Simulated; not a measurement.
Molecule: C$_{4}$H$_{7}$O$_{2}$, net charge 1, singlet state. It need not be the lowest isomer of its formula. 
Structure (B3LYP-D3(BJ)/def2-TZVP minimum search):
```xyz
13

C      1.9660    -0.0495     0.0235
C      0.5791    -0.3813    -0.2387
O      0.3208    -1.4100    -0.9351
C     -0.5724     0.5019     0.3197
O     -0.2220     1.4481     0.9634
C     -1.9796     0.0993     0.0095
H      2.1483     0.9765    -0.3228
H      2.6548    -0.7561    -0.4299
H      2.1070     0.0166     1.1104
H     -2.1617     0.0945    -1.0709
H     -2.2043    -0.8961     0.4082
H     -2.6582     0.8141     0.4687
H     -0.6346    -1.5766    -1.0742
```
Charge +1, spin multiplicity 1.

Parts of the frozen-core correlation energy in cc-pVQZ (hartree). Frozen orbitals: 6; correlated occupied orbitals by spin: 17 and 17; virtual: 517 and 517. No spin-orbit coupling. Non-relativistic. The restricted reference is unstable.

```tsv
term	value
reference (HF)	-305.12765
MP2 opposite-spin	___
MP2 same-spin	___
CCSD correlation	___
(T)	-0.05411
T1 diagnostic	0.015
largest doubles amplitude	0.047
```

### Question
Fill in the missing entries.

### Answer

- MP2 opposite-spin, value: -0.90249
- MP2 same-spin, value: -0.27887
- CCSD correlation, value: -1.20390
